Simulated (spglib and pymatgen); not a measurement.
## K$_{2}$Hg$_{7}$: one structure

A powder of K2Hg7 is trigonal.

Simulated powder pattern, Cu Kα1, λ = 1.54056 Å (kinematic, ideal powder, no thermal factors, no anomalous dispersion; the 18 strongest lines at most, above 1 %, up to 2θ = 90°):

```csv
2θ (°),I/Imax (%)
13.93,14
14.68,16
20.30,34
29.24,23
29.62,11
31.82,22
32.87,100
39.53,21
41.26,45
42.67,13
47.42,12
52.55,23
59.56,16
63.39,13
66.50,12
69.92,16
74.83,9.1
86.79,9.0
```

### Question
What lattice and cell parameters give these lines?

### Answer
Centring P, a = b = 6.960 Å, c = 6.351 Å, α = β = 90.00°, γ = 120.00°. Lines: 13.93° (0001), 14.68° (1 0 -1 0), 20.30° (0 1 -1 1)+(1 0 -1 1), 29.24° (1 1 -2 1), 29.62° (2 0 -2 0), 31.82° (1 0 -1 2)+(0 1 -1 2), 32.87° (0 2 -2 1)+(2 0 -2 1), 39.53° (2 1 -3 0), 41.26° (2 0 -2 2)+(0 2 -2 2), 42.67° (0003), 47.42° (3 0 -3 1)+(0 3 -3 1), 52.55° (2 2 -4 0), 59.56° (2 1 -3 3)+(1 2 -3 3), 63.39° (4 0 -4 1)+(0 4 -4 1), 66.50° (0 2 -2 4)+(2 0 -2 4), 69.92° (2 2 -4 3), 74.83° (3 2 -5 2)+(2 3 -5 2), 86.79° (2 4 -6 1)+(4 2 -6 1). The structure behind the pattern has space group P-3m1 (No. 164); the lines alone need not fix it.

Structure: Materials Project mp-31473, relaxed with DFT. (spglib and pymatgen; tolerance 0.01 Å.)
